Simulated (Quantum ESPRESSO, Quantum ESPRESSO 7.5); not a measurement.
**Complex bands of LiZnF3 (cubic perovskite type) under compression and tension**

Wanted: energy, gap and decay constants of LiZnF3 (cubic perovskite type) over a range of lattice constants.

Calculated with Quantum ESPRESSO 7.5; plane-wave DFT, PBE, GBRV ultrasoft pseudopotentials.

This is a report of a sequence of runs, with most program output left out.

The structure was built from a prototype and need not be the compound's stable phase.

**1. Starting point**

Symmetry: Pm-3m, No. 221, cubic system. The conventional cell has a = 3.714 Å, b = 3.714 Å, c = 3.714 Å, α = 90.00°, β = 90.00°, γ = 90.00°. Nearest to Li lie 12 F at 2.63 Å. Nearest to F lie 2 Zn at 1.86 Å. Nearest to Zn lie 6 F at 1.86 Å. Farther neighbours and most contacts between anions are not listed.

As a file:

```cif
data_structure
_symmetry_space_group_name_H-M 'P 1'
_symmetry_Int_Tables_number 1
_cell_length_a 3.7140
_cell_length_b 3.7140
_cell_length_c 3.7140
_cell_angle_alpha 90.000
_cell_angle_beta 90.000
_cell_angle_gamma 90.000
_cell_volume 51.23
loop_
_atom_site_label
_atom_site_type_symbol
_atom_site_fract_x
_atom_site_fract_y
_atom_site_fract_z
_atom_site_occupancy
Li1 Li 0.00000 0.00000 0.00000 1
F2 F 0.50000 0.50000 0.00000 1
Zn3 Zn 0.50000 0.50000 0.50000 1
F4 F 0.50000 0.00000 0.50000 1
F5 F 0.00000 0.50000 0.50000 1
```

**2. Ground state, a = 3.714 Å**

pwcond needs a cell whose third axis lies along the current and stands perpendicular to the other two.

File a0.scf.in:

```
&control
  prefix = 'a0.scf'
  outdir = './out'
  pseudo_dir = './pseudo'
  calculation = 'scf'
  tprnfor = .true.
/
&system
  ibrav = 0
  nat = 5
  ntyp = 3
  ecutwfc = 40
  ecutrho = 200
  occupations = 'fixed'
  nbnd = 26
/
&electrons
  conv_thr = 1e-09
  mixing_beta = 0.6
  electron_maxstep = 120
/
ATOMIC_SPECIES
  Li  6.9400  li_pbe_v1.4.uspp.F.UPF
  F   18.9984  f_pbe_v1.4.uspp.F.UPF
  Zn  65.3800  zn_pbe_v1.uspp.F.UPF
CELL_PARAMETERS angstrom
  3.71400000000000 0.00000000000000 0.00000000000000
  0.00000000000000 3.71400000000000 0.00000000000000
  0.00000000000000 0.00000000000000 3.71400000000000
ATOMIC_POSITIONS crystal
  Li  0.000000000000 0.000000000000 0.000000000000
  F   0.500000000000 0.500000000000 0.000000000000
  Zn  0.500000000000 0.500000000000 0.500000000000
  F   0.500000000000 0.000000000000 0.500000000000
  F   0.000000000000 0.500000000000 0.500000000000
K_POINTS automatic
  6 6 6 0 0 0
```

Launch:

```bash
$ OMP_NUM_THREADS=1 mpirun -n 2 pw.x -nk 2 -in a0.scf.in > a0.scf.out
```

Elapsed: 3.3 s, on 2 MPI ranks of AMD EPYC 9R45, shared host; peak memory 0.19 GiB.

Numbers from this step:

```
free energy                          : -8465.0499 eV
valence top, on the run's zero       : 6.563 eV
conduction bottom, on the run's zero : 9.563 eV
gap by band count                    : 3.000 eV
```

**3. Complex bands with pwcond.x, a = 3.714 Å**

ikind = 0 solves one period of the crystal for all kz, real and complex, at each energy and k across. ewind and epsproj trim the two-dimensional plane-wave basis; nz1 sets the subslabs.

File a0.cbs.in:

```
&inputcond
  outdir = './out'
  prefixl = 'a0.scf'
  band_file = 'a0.cbs'
  ikind = 0
  ewind = 4.0
  epsproj = 1e-05
  nz1 = 7
  energy0 = 9.45
  denergy = -0.35
/
3
  0.00000000 0.00000000 1.00000000
  0.50000000 0.00000000 1.00000000
  0.50000000 0.50000000 1.00000000
31
```

Launch:

```bash
$ OMP_NUM_THREADS=1 mpirun -n 2 pwcond.x -in a0.cbs.in > a0.cbs.out
```

The job ended after 30 s (2 MPI ranks; peak memory 0.15 GiB).

K across = (0, 0) in the cell's reciprocal vectors; values within 0.0025 1/Å of each other count once, columns are sorted by size at each energy, a dash where no further value was kept. Table of Im kz of the slowest decaying states by energy, zero at the highest filled level of the SCF mesh:

| energy (eV) | decay 1 (Å⁻¹) | decay 2 (Å⁻¹) | decay 3 (Å⁻¹) |
| --- | --- | --- | --- |
| -1.05 | 0.501 | 0.626 | 0.811 |
| -0.70 | 0.611 | 0.873 | 0.935 |
| 0.00 | 0.571 | 0.8 | 0.953 |
| 0.35 | 0.546 | 0.89 | 0.959 |
| 1.05 | 0.486 | 0.964 | 1.09 |
| 1.40 | 0.449 | 0.964 | 1.15 |
| 2.10 | 0.351 | 0.96 | 1.16 |
| 2.45 | 0.28 | 0.956 | 1.16 |
| 2.80 | 0.173 | 0.95 | 1.15 |
| 3.50 | 0.936 | 1.01 | 1.16 |
| 3.85 | 0.927 | 0.953 | 1.15 |
| 4.55 | 0.853 | 0.906 | 1.14 |
| 4.90 | 0.805 | 0.894 | 1.13 |
| 5.60 | 0.71 | 0.867 | 1.11 |
| 5.95 | 0.085 | 0.66 | 0.851 |
| 6.30 | 0.076 | 0.607 | 0.834 |
| 7.00 | 0.486 | 0.797 | 0.96 |
| 7.35 | 0.411 | 0.776 | 0.913 |
| 8.05 | 0.169 | 0.728 | 0.814 |
| 8.40 | 0.702 | 0.758 | 1.05 |
| 9.10 | 0.62 | 0.641 | 1.05 |
| 9.45 | 0.524 | 0.606 | 1.05 |

K across = (1/2, 0) in the cell's reciprocal vectors; values within 0.0025 1/Å of each other count once, columns are sorted by size at each energy, a dash where no further value was kept. Table of Im kz of the slowest decaying states by energy, zero at the highest filled level of the SCF mesh:

```csv
energy (eV),decay 1 (Å⁻¹),decay 2 (Å⁻¹),decay 3 (Å⁻¹)
-1.05,0.649,0.79,0.8
-0.70,0.689,0.799,0.846
-0.35,0.723,0.796,0.894
0.00,0.752,0.791,0.936
0.35,0.253,0.778,0.784
0.70,0.354,0.775,0.801
1.05,0.43,0.763,0.821
1.40,0.492,0.749,0.838
1.75,0.547,0.733,0.853
2.10,0.597,0.714,0.866
2.45,0.644,0.692,0.876
2.80,0.666,0.69,0.885
3.15,0.636,0.736,0.893
3.50,0.602,0.782,0.899
3.85,0.561,0.832,0.903
4.20,0.514,0.886,0.907
4.55,0.456,0.847,0.909
4.90,0.383,0.798,0.911
5.25,0.283,0.735,0.914
5.60,0.086,0.653,0.919
5.95,0.536,0.927,0.958
6.30,0.346,0.928,0.942
6.65,0.895,0.962,1.12
7.00,0.858,0.98,1.00
7.35,0.072,0.817,0.917
7.70,0.151,0.201,0.771
8.05,0.049,0.257,0.717
8.40,0.288,0.652,0.703
8.75,0.304,0.571,0.633
9.10,0.305,0.458,0.557
9.45,0.257,0.293,0.468
```

K across = (1/2, 1/2) in the cell's reciprocal vectors; values within 0.0025 1/Å of each other count once, columns are sorted by size at each energy, a dash where no further value was kept. The Im kz of the slowest decaying states by energy, zero at the highest filled level of the SCF mesh:

```csv
energy (eV),decay 1 (Å⁻¹),decay 2 (Å⁻¹),decay 3 (Å⁻¹)
-1.05,0.624,0.932,1.32
-0.70,0.664,0.955,1.30
-0.35,0.698,0.97,1.28
0.00,0.728,0.977,0.98
0.35,0.209,0.755,0.985
0.70,0.293,0.778,0.985
1.05,0.354,0.799,0.982
1.40,0.403,0.818,0.976
1.75,0.444,0.835,0.967
2.10,0.479,0.849,0.955
2.45,0.51,0.863,0.94
2.80,0.538,0.875,0.923
3.15,0.562,0.885,0.902
3.50,0.584,0.879,0.895
3.85,0.604,0.852,0.904
4.20,0.622,0.821,0.912
4.55,0.638,0.786,0.872
4.90,0.651,0.746,0.827
5.25,0.664,0.7,0.778
5.60,0.648,0.674,0.723
5.95,0.586,0.661,0.683
6.30,0.512,0.587,0.69
6.65,0.419,0.496,0.695
7.00,0.29,0.369,0.699
7.35,0.084,0.7,0.97
7.70,0.698,0.976,1.03
8.05,0.694,0.936,0.983
8.40,0.358,0.687,0.799
8.75,0.533,0.582,0.677
9.10,0.024,0.662,0.7
9.45,0.116,0.643,0.836
```

**4. Self-consistent run, a = 3.833 Å**

a1.scf.in, as its differences from the input of step 2:

```diff
@@ -1,3 +1,3 @@
 &control
-  prefix = 'a0.scf'
+  prefix = 'a1.scf'
   outdir = './out'
@@ -26,5 +26,5 @@
 CELL_PARAMETERS angstrom
-  3.71400000000000 0.00000000000000 0.00000000000000
-  0.00000000000000 3.71400000000000 0.00000000000000
-  0.00000000000000 0.00000000000000 3.71400000000000
+  3.83300000000000 0.00000000000000 0.00000000000000
+  0.00000000000000 3.83300000000000 0.00000000000000
+  0.00000000000000 0.00000000000000 3.83300000000000
 ATOMIC_POSITIONS crystal
```

Launch:

```bash
$ OMP_NUM_THREADS=1 mpirun -n 2 pw.x -nk 2 -in a1.scf.in > a1.scf.out
```

Run time: 3.8 s. Hardware: 2 MPI ranks; peak memory 0.19 GiB.

Numbers from this step:

| Property | Result |
| --- | --- |
| free energy | -8465.7807 eV |
| valence top, on the run's zero | 4.916 eV |
| conduction bottom, on the run's zero | 8.030 eV |
| gap by band count | 3.114 eV |

**5. Complex bands with pwcond.x, a = 3.833 Å**

a1.cbs.in, as its differences from the input of step 3:

```diff
@@ -2,4 +2,4 @@
   outdir = './out'
-  prefixl = 'a0.scf'
-  band_file = 'a0.cbs'
+  prefixl = 'a1.scf'
+  band_file = 'a1.cbs'
   ikind = 0
```

Launch:

```bash
$ OMP_NUM_THREADS=1 mpirun -n 2 pwcond.x -in a1.cbs.in > a1.cbs.out
```

Run time: 33 s. Hardware: 2 MPI ranks; peak memory 0.15 GiB.

K across = (0, 0) in the cell's reciprocal vectors; values within 0.0025 1/Å of each other count once, columns are sorted by size at each energy, a dash where no further value was kept. The Im kz of the slowest decaying states by energy, zero at the highest filled level of the SCF mesh:

```csv
energy (eV),decay 1 (Å⁻¹),decay 2 (Å⁻¹),decay 3 (Å⁻¹)
-1.05,0.5,0.597,0.785
-0.70,0.587,0.624,0.861
-0.35,0.572,0.732,0.926
0.00,0.554,0.835,0.941
0.35,0.533,0.938,0.951
0.70,0.509,0.958,1.05
1.05,0.48,0.963,1.15
1.40,0.446,0.966,1.16
1.75,0.406,0.966,1.16
2.10,0.358,0.966,1.17
2.45,0.296,0.963,1.13
2.80,0.208,0.96,1.06
3.15,0.955,1.00,1.17
3.50,0.948,0.952,1.17
3.85,0.905,0.941,1.17
4.55,0.815,0.922,1.16
4.90,0.77,0.911,1.15
5.25,0.724,0.899,1.14
5.60,0.675,0.886,1.13
5.95,0.064,0.624,0.871
6.30,0.079,0.568,0.855
6.65,0.505,0.838,1.05
7.00,0.432,0.82,0.999
7.35,0.341,0.8,0.954
7.70,0.203,0.778,0.908
8.05,0.755,0.862,1.10
8.40,0.085,0.73,0.811
8.75,0.093,0.703,0.754
9.10,0.673,0.689,1.09
9.45,0.608,0.64,1.09
```

**6. Ground state, a = 3.951 Å**

a2.scf.in, as its differences from the input of step 4:

```diff
@@ -1,3 +1,3 @@
 &control
-  prefix = 'a1.scf'
+  prefix = 'a2.scf'
   outdir = './out'
@@ -26,5 +26,5 @@
 CELL_PARAMETERS angstrom
-  3.83300000000000 0.00000000000000 0.00000000000000
-  0.00000000000000 3.83300000000000 0.00000000000000
-  0.00000000000000 0.00000000000000 3.83300000000000
+  3.95100000000000 0.00000000000000 0.00000000000000
+  0.00000000000000 3.95100000000000 0.00000000000000
+  0.00000000000000 0.00000000000000 3.95100000000000
 ATOMIC_POSITIONS crystal
```

Launch:

```bash
$ OMP_NUM_THREADS=1 mpirun -n 2 pw.x -nk 2 -in a2.scf.in > a2.scf.out
```

Elapsed: 4.2 s, on 2 MPI ranks; peak memory 0.2 GiB.

This step gave:

```
free energy                          : -8466.1136 eV
valence top, on the run's zero       : 3.493 eV
conduction bottom, on the run's zero : 6.664 eV
gap by band count                    : 3.171 eV
```

The run needed 10 iterations to bring the estimated error under 1e-09 Ry.

**7. Complex band structure, a = 3.951 Å**

a2.cbs.in, as its differences from the input of step 5:

```diff
@@ -2,4 +2,4 @@
   outdir = './out'
-  prefixl = 'a1.scf'
-  band_file = 'a1.cbs'
+  prefixl = 'a2.scf'
+  band_file = 'a2.cbs'
   ikind = 0
```

Launch:

```bash
$ OMP_NUM_THREADS=1 mpirun -n 2 pwcond.x -in a2.cbs.in > a2.cbs.out
```

Elapsed: 36 s, on 2 MPI ranks; peak memory 0.16 GiB.

K across = (0, 0) in the cell's reciprocal vectors; values within 0.0025 1/Å of each other count once, columns are sorted by size at each energy, a dash where no further value was kept. Im kz of the slowest decaying states against energy, zero at the highest filled level of the SCF mesh:

```
energy (eV)  decay 1 (Å⁻¹)  decay 2 (Å⁻¹)  decay 3 (Å⁻¹)
      -1.05          0.507          0.551          0.761
      -0.70           0.55          0.644          0.857
      -0.35          0.543          0.764          0.901
       0.00           0.53           0.88          0.921
       0.35          0.514          0.937              1
       0.70          0.493          0.949           1.14
       1.05          0.468          0.957           1.15
       1.40          0.437          0.963           1.16
       1.75            0.4          0.966           1.17
       2.10          0.355          0.968           1.12
       2.45          0.298          0.968           1.06
       2.80          0.219          0.965           1.00
       3.15          0.053          0.956          0.962
       3.50          0.913          0.957           1.19
       3.85          0.871          0.951           1.18
       4.55          0.788          0.934           1.17
       4.90          0.745          0.924           1.17
       5.25          0.699          0.913           1.16
       5.60          0.651            0.9           1.15
       5.95          0.058          0.598          0.886
       6.30          0.083          0.538          0.871
       6.65           0.04           0.47          0.855
       7.00          0.386          0.837           1.03
       7.35          0.269          0.818          0.984
       7.70          0.797          0.941           1.14
       8.05          0.065          0.775          0.898
       8.40          0.124          0.751          0.851
       8.75          0.106          0.725            0.8
       9.10          0.696          0.742           1.12
       9.45          0.068          0.665          0.672
```

K across = (1/2, 0) in the cell's reciprocal vectors; values within 0.0025 1/Å of each other count once, columns are sorted by size at each energy, a dash where no further value was kept. The Im kz of the slowest decaying states by energy, zero at the highest filled level of the SCF mesh:

| energy (eV) | decay 1 (Å⁻¹) | decay 2 (Å⁻¹) | decay 3 (Å⁻¹) |
| --- | --- | --- | --- |
| -1.05 | 0.529 | 0.736 | 0.759 |
| -0.70 | 0.6 | 0.774 | 0.822 |
| -0.35 | 0.656 | 0.784 | 0.891 |
| 0.00 | 0.703 | 0.79 | 0.947 |
| 0.35 | 0.266 | 0.741 | 0.792 |
| 0.70 | 0.373 | 0.774 | 0.791 |
| 1.05 | 0.453 | 0.786 | 0.802 |
| 1.40 | 0.521 | 0.778 | 0.827 |
| 1.75 | 0.583 | 0.766 | 0.847 |
| 2.10 | 0.641 | 0.751 | 0.865 |
| 2.45 | 0.699 | 0.732 | 0.88 |
| 2.80 | 0.709 | 0.759 | 0.893 |
| 3.15 | 0.681 | 0.824 | 0.904 |
| 3.50 | 0.648 | 0.898 | 0.913 |
| 3.85 | 0.608 | 0.921 | 0.937 |
| 4.55 | 0.504 | 0.866 | 0.934 |
| 4.90 | 0.435 | 0.819 | 0.941 |
| 5.25 | 0.347 | 0.76 | 0.948 |
| 5.60 | 0.221 | 0.684 | 0.958 |
| 5.95 | 0.584 | 0.953 | 0.969 |
| 6.30 | 0.44 | 0.886 | 0.983 |
| 6.65 | 0.167 | 0.827 | 0.994 |
| 7.00 | 0.773 | 0.965 | 1.00 |
| 7.35 | 0.72 | 0.934 | 1.00 |
| 7.70 | 0.052 | 0.665 | 0.899 |
| 8.05 | 0.079 | 0.135 | 0.607 |
| 8.40 | 0.151 | 0.541 | 0.814 |
| 8.75 | 0.126 | 0.46 | 0.76 |
| 9.10 | 0.344 | 0.695 | 0.926 |
| 9.45 | 0.607 | 0.903 | 1.03 |

K across = (1/2, 1/2) in the cell's reciprocal vectors; values within 0.0025 1/Å of each other count once, columns are sorted by size at each energy, a dash where no further value was kept. Table of Im kz of the slowest decaying states by energy, zero at the highest filled level of the SCF mesh:

```
energy (eV)  decay 1 (Å⁻¹)  decay 2 (Å⁻¹)  decay 3 (Å⁻¹)
      -1.05          0.502           0.88           1.24
      -0.70          0.573          0.927           1.24
      -0.35           0.63          0.959           1.24
       0.00          0.479          0.677          0.979
       0.35          0.218          0.716          0.992
       0.70          0.304          0.751          0.999
       1.05          0.368           0.78           1.00
       1.40          0.419          0.806          0.999
       1.75          0.462          0.828          0.993
       2.10            0.5          0.848          0.984
       2.45          0.533          0.866          0.972
       2.80          0.563          0.881          0.957
       3.15           0.59          0.894          0.939
       3.50          0.615          0.906          0.919
       3.85          0.639          0.894          0.917
       4.55          0.683          0.835          0.934
       4.90          0.704          0.799          0.905
       5.25          0.726          0.758          0.867
       5.60          0.711          0.749          0.826
       5.95          0.658          0.775          0.781
       6.30          0.594          0.729          0.805
       6.65          0.519          0.671          0.841
       7.00          0.424          0.599          0.888
       7.35          0.293          0.503          0.945
       7.70          0.338          0.992           1.00
       8.05          0.788           0.93          0.998
       8.40          0.452          0.592          0.764
       8.75          0.373          0.557          0.731
       9.10          0.334          0.895           1.01
       9.45          0.061          0.997           1.02
```

**8. Self-consistent run, a = 4.07 Å**

a3.scf.in, as its differences from the input of step 6:

```diff
@@ -1,3 +1,3 @@
 &control
-  prefix = 'a2.scf'
+  prefix = 'a3.scf'
   outdir = './out'
@@ -26,5 +26,5 @@
 CELL_PARAMETERS angstrom
-  3.95100000000000 0.00000000000000 0.00000000000000
-  0.00000000000000 3.95100000000000 0.00000000000000
-  0.00000000000000 0.00000000000000 3.95100000000000
+  4.07000000000000 0.00000000000000 0.00000000000000
+  0.00000000000000 4.07000000000000 0.00000000000000
+  0.00000000000000 0.00000000000000 4.07000000000000
 ATOMIC_POSITIONS crystal
```

Launch:

```bash
$ OMP_NUM_THREADS=1 mpirun -n 2 pw.x -nk 2 -in a3.scf.in > a3.scf.out
```

It took 4.4 s on 2 MPI ranks; peak memory 0.21 GiB; 8.5 s of CPU time.

Numbers from this step:

```
free energy                          : -8466.1573 eV
valence top, on the run's zero       : 2.245 eV
conduction bottom, on the run's zero : 5.423 eV
gap by band count                    : 3.178 eV
```

[end of part 1 of 2]

[Logs are printed without paths, hosts, clocks, repeated set-up lines and the standing remarks that a program may print on its own settings, such as how far it seeks lower states.]

[Hosts, paths, dates, database ids (printed as entryN), source tags and the programs' standing remarks are cut or masked in the printed files.]

[Maps of the electrostatic potential energy from the unnamed code leave out the sawtooth potential of an applied field or a dipole correction, so their vacuum need not be flat; planar profiles and work functions include it.]
